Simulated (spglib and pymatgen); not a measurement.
Space group P-6 (No. 174); a = 9.4023 Å, b = 9.4023 Å, c = 3.8975 Å, α = 90.00°, β = 90.00°, γ = 120.00°

```tsv
atom	site	symmetry	x	y	z
Ce	1a	-6..	0.0000	0.0000	0.0000
Ce	1d	-6..	0.3333	0.6667	0.5000
Ni	3j	m..	0.2841	0.3847	0.0000
Ni	3j	m..	0.3889	0.1822	0.0000
Ni	3k	m..	0.0476	0.2889	0.5000
Ni	3k	m..	0.5705	0.1221	0.5000
As	3j	m..	0.0680	0.4471	0.0000
As	3k	m..	0.2655	0.2259	0.5000
As	1e	-6..	0.6667	0.3333	0.0000
```

Problem. Generate every atomic position in the conventional cell.

Solution. 21 atoms, in fractional coordinates:

| atom | x | y | z |
|---|---|---|---|
| Ce | 0.0000 | 0.0000 | 0.0000 |
| Ce | 0.3333 | 0.6667 | 0.5000 |
| Ni | 0.1006 | 0.7159 | 0.0000 |
| Ni | 0.2841 | 0.3847 | 0.0000 |
| Ni | 0.6153 | 0.8994 | 0.0000 |
| Ni | 0.3889 | 0.1822 | 0.0000 |
| Ni | 0.7933 | 0.6111 | 0.0000 |
| Ni | 0.8178 | 0.2067 | 0.0000 |
| Ni | 0.0476 | 0.2889 | 0.5000 |
| Ni | 0.2413 | 0.9524 | 0.5000 |
| Ni | 0.7111 | 0.7587 | 0.5000 |
| Ni | 0.5516 | 0.4295 | 0.5000 |
| Ni | 0.5705 | 0.1221 | 0.5000 |
| Ni | 0.8779 | 0.4484 | 0.5000 |
| As | 0.0680 | 0.4471 | 0.0000 |
| As | 0.3791 | 0.9320 | 0.0000 |
| As | 0.5529 | 0.6209 | 0.0000 |
| As | 0.2655 | 0.2259 | 0.5000 |
| As | 0.7741 | 0.0396 | 0.5000 |
| As | 0.9604 | 0.7345 | 0.5000 |
| As | 0.6667 | 0.3333 | 0.0000 |

Coordinates from mp-1191623 of the Materials Project (computed, not measured). (spglib and pymatgen; tolerance 0.01 Å.)
